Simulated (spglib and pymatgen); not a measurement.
**RbMgCl$_{3}$ in P6₃/mmc**

Space group P6₃/mmc (No. 194); a = 7.095 Å, b = 7.095 Å, c = 11.870 Å, α = 90.00°, β = 90.00°, γ = 120.00°

```csv
atom,site,symmetry,x,y,z
Rb,2a,-3m.,0.0000,0.0000,0.0000
Rb,2d,-6m2,0.6667,0.3333,0.2500
Mg,4f,3m.,0.3333,0.6667,0.1182
Cl,6g,.2/m.,0.5000,0.5000,0.5000
Cl,6h,mm2,0.1741,0.3481,0.2500
```

Task: Decompose the zone-centre vibrations into irreducible representations and say which are IR or Raman active.

Result: Point group 6/mmm, 20 atoms in the primitive cell, 60 modes. Γ = 2A1g + A2g + 3B1g + 2E1g + 4E2g + A1u + 6A2u + 2B1u + 5B2u + 8E1u + 6E2u. Acoustic: A2u + E1u. IR active: 5A2u + 7E1u. Raman active: 2A1g + 2E1g + 4E2g. Silent: A2g + 3B1g + A1u + 2B1u + 5B2u + 6E2u. (Labels as in phonopy's character tables, standard setting.)

Coordinates from mp-27208 of the Materials Project (computed, not measured). Analysis: spglib and pymatgen, 0.01 Å.
